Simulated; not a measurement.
Breaking the Mg1–I3 bond in FIMg (SMILES [F][Mg][I]) (multiplicity 1 held, fragments rigid). Energies count from the point at 2.532 Å.
Geometry at that point (charge 0, multiplicity 1):
```xyz
3

Mg     0.00000     0.00000    -1.60063
F      0.00000     0.00000    -3.35144
I      0.00000     0.00000     0.93152
```

Restricted levels (R-, RO-) in cc, def2 and unpolarised 6-31G sets keep to the state of the molecule at rest. Unrestricted levels (U-) break spin symmetry where that is lower. Active spaces are followed from a long bond inwards. Levels need not reach the same state.

Cores are frozen in the correlated methods. Filled d and f shells under p-block atoms count as core.

Codes used: the program with Gaussian orbitals. Each number belongs to the level named beside it. In def2 rows elements past Kr take small-core potentials, without spin–orbit coupling.

Energies in kcal/mol.

| R (Å) | R-MP2/def2-SVPD | U-MP2/def2-SVPD | U-CCSD/def2-SVPD | R-CCSD(T)/def2-SVPD | FIC-MRCISD+Q on CASSCF(6,4)/def2-SVPD |
|---|---|---|---|---|---|
| 2.026 | 59.4 | 59.4 | 59.4 | 59.6 | 59.4 |
| 2.279 | 12.4 | 12.4 | 12.4 | 12.5 | 12.4 |
| 2.532 | 0.0 | 0.0 | 0.0 | 0.0 | 0.0 |
| 2.785 | 3.1 | 3.1 | 3.0 | 2.9 | 2.9 |
| 3.039 | 12.5 | 12.5 | 12.4 | 12.1 | 12.2 |
| 3.418 | 30.1 | 30.1 | 29.8 | 29.3 | 29.4 |
| 3.798 | 47.2 | 52.9 | 46.8 | 45.6 | 45.9 |
| 4.431 | 70.0 | 74.1 | 68.3 | 66.0 | 66.5 |
| 5.064 | 85.6 | 79.1 | 76.5 | 73.8 | 75.8 |
| 5.824 | 95.9 | 80.4 | 78.4 | 64.0 | 78.5 |
| 6.837 | 99.6 | 80.7 | 78.7 | 48.2 | 79.1 |
| 8.103 | 95.1 | 80.7 | 78.8 | 44.5 | 79.2 |

Doubts at one or more of the structures used: a restricted determinant that unrestricted orbitals would lower (R-MP2/def2-SVPD, R-CCSD(T)/def2-SVPD); a spin-contaminated determinant (U-MP2/def2-SVPD, U-CCSD/def2-SVPD); T1 above 0.05 (U-CCSD/def2-SVPD, R-CCSD(T)/def2-SVPD); the program's own flag: other amplitudes (U-CCSD/def2-SVPD); other coupled-cluster roots lie near (R-CCSD(T)/def2-SVPD); active orbitals that take no part (FIC-MRCISD+Q on CASSCF(6,4)/def2-SVPD).
